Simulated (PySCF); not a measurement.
Gas-phase reaction: 2 AlH2Cl + 2 NH3 = 2 AlH3 + 2 HCl + N2H2

Computed with PySCF and rigid-rotor harmonic-oscillator thermochemistry at 1 bar. † marks an energy on the PBE0/def2-TZVP geometry and frequencies; other levels use their own. 6-31G* has spherical d functions here. All species are closed-shell singlets. B3LYP is the form with VWN-RPA correlation. AlH2Cl, AlH3: computed as isolated molecules; such fragments, hydroxides, amides, oligomers or adducts are transient or little studied in the gas.

PBE/def2-SVP gives ΔH°(298 K) = 560 kJ.

**Question.** What do B3LYP/def2-TZVP†, HF/6-31G*, PBE0/def2-TZVP give?

**Answer.** B3LYP/def2-TZVP†: 576 kJ; HF/6-31G*: 573 kJ; PBE0/def2-TZVP: 599 kJ. For scale, ΔH°(298 K) is 560 kJ at this level, 593 kJ at ωB97M-V/def2-TZVP†, and runs from 544 to 618 kJ over the 20 levels computed († marks an energy on the PBE0/def2-TZVP geometry).
